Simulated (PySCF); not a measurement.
Gas-phase reaction: 2 Cl + 2 GeH3 = GeH2Cl2 + GeH4

Energies from PySCF, thermal terms from the rigid-rotor harmonic-oscillator model, ideal gas at 1 bar. † marks an energy on the PBE0/def2-TZVP geometry and frequencies. MP2 and CCSD(T) freeze the core. Open shells (unrestricted): Cl (multiplicity 2, electronic degeneracy 6), GeH3 (multiplicity 2); the rest are closed-shell singlets. Spin-orbit splitting is ignored; it lowers the true energy and changes the entropy of Cl. B3LYP is the form with VWN-RPA correlation. Ge: all electrons, no relativistic terms. GeH3: computed as isolated molecules; such fragments, hydroxides, amides, oligomers or adducts are transient or little studied in the gas. MP2 isn't extrapolated to the basis-set limit; its ΔH°(298 K) is -775.9 kJ in def2-SVP and -842.0 kJ in def2-TZVPP. CCSD(T) isn't extrapolated to the basis-set limit; its ΔH°(298 K) is -747.0 kJ in def2-SVP and -801.5 kJ in def2-TZVPP. The harmonic model lacks anharmonicity and excited electronic states, which grow with temperature; levels with a mode under 35 cm⁻¹ are left out.

```tsv
level	ΔE electronic, kJ	ΔH°(298 K), kJ	ΔS°(298 K), J/K	ΔG°(2500 K), kJ
B3LYP/def2-TZVP†	-791	-778	-278	-82
CCSD(T)/def2-SVP†	-760	-747	-278	-51
MP2/def2-SVP†	-789	-776	-278	-80
MP2/def2-TZVPP†	-855	-842	-278	-146
ωB97M-V/def2-TZVP†	-838	-825	-278	-130
ωB97X-V/def2-TZVP†	-847	-834	-278	-139
```
ΔH° is lowest at MP2/def2-TZVPP† and highest at CCSD(T)/def2-SVP†. No reference value is set beside these.
